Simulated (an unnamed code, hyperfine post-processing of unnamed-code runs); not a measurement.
# Li2VP2O8: working out a paramagnetic 7Li shift

A spin-polarised calculation (DFT, r2SCAN, plane-wave PAW, default files (PAW set soft_2), collinear spin, scalar-relativistic; the unnamed code) with all V moments parallel (S = 0.5 each) puts a spin density ρ↑ − ρ↓ of 0.001795 e/Å³, counted along the moments, at one Li nucleus (4 V through links of 128 to 129° (4)). Take g = 2, spin-only moments and Θ = 0 K (a pure Curie law); γ/2π of 7Li is 16.5483 MHz/T.

**Task.** Find the contact field, the hyperfine constant and the contact shift at 298 K and 380 K, supposing that the crystal is a paramagnet with these local moments at both.

1. A spin density ρ_s carries a moment density μB ρ_s, and the contact field is B_c = (2μ₀/3) μB ρ_s. For 1 e/Å³ that is 7.769 T, so B_c = 0.01395 T.

2. With H = A S·I summed over the ions, A = γB_c/(2πS) = 16.5483 × 0.01395 / 0.5 = 0.462 MHz.

3. In a field B0 the paramagnet reaches only a fraction of saturation, M/M_sat = g μB (S + 1) B0 / [3 k_B (T − Θ)]. At 298 K this is 2.2541e-03 per tesla, or 1.06 % at 4.7 T.

4. The shift is that fraction of B_c over B0, so B0 drops out: δ = 0.01395 × 2.2541e-03 × 10⁶ = 31 ppm at 298 K.

5. At 380 K it scales by (298 − Θ)/(380 − Θ) = 0.784, to 25 ppm.

6. The sign says that the spin at the nucleus is parallel to the V moments, as where half-filled orbitals delocalise onto the site. Over this level and the 2 others of the session's ladder with the same moment and an open gap (any hybrids aside), the field runs from 0.0100 to 0.0144 T. Orbital and pseudocontact parts are not included.

Wall times in the study that this comes from, which may hold more runs than are used here (unnamed code, Li2VP2O8, 26 atoms), all on 8 threads of Arm Neoverse V1, shared host:

| run | level | k-mesh | cutoff | runs | wall time |
| --- | --- | --- | --- | --- | --- |
| relaxation of atoms and fields at the nuclei | r2SCAN, spin-polarised | 4×5×2 | 500 eV | 1 | 9.2 min |
| SCF and fields at the nuclei | r2SCAN, spin-polarised | 4×5×3 | 500 eV | 2 | 2 to 2.1 min each |
| SCF and fields at the nuclei | LDA+U, spin-polarised | 4×5×3 | 420 eV | 1 | 46 s |
| SCF and fields at the nuclei | PBEsol+U, spin-polarised | 4×5×3 | 420 eV | 1 | 55 s |
| SCF and fields at the nuclei (altered settings) | r2SCAN, spin-polarised | 4×5×3 | 500 eV | 1 | 92 s |

[Hosts, paths, dates, database ids (printed as entryN), source tags and the programs' standing remarks are cut or masked in the printed files.]
